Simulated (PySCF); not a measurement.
Gas-phase reaction: BH3 + 2 F → BH2F + HF

Method: PySCF energies (xtb for GFN2) plus ideal-gas RRHO corrections (1 bar). † marks an energy on the PBE0/def2-TZVP geometry and frequencies; other levels use their own. MP2 freezes the core. Open shells (unrestricted): F (multiplicity 2); the rest are closed-shell singlets. GFN2 has no spin-polarisation term. Spin-orbit splitting is ignored; it lowers the true energy and changes the entropy of F. BH2F: computed as isolated molecules; such fragments, hydroxides, amides, oligomers or adducts are transient or little studied in the gas. MP2 isn't extrapolated to the basis-set limit.

MP2/def2-SVP† gives ΔH°(298 K) = -832 kJ.

What do PBE/def2-TZVP†, GFN2-xTB, BLYP/def2-TZVP† give?

PBE/def2-TZVP†: -860 kJ; GFN2-xTB: -698 kJ; BLYP/def2-TZVP†: -835 kJ. For scale, ΔH°(298 K) is -832 kJ at this level, -825 kJ at ωB97M-V/def2-TZVP†, and runs from -1000 to -524 kJ over the 20 levels computed.
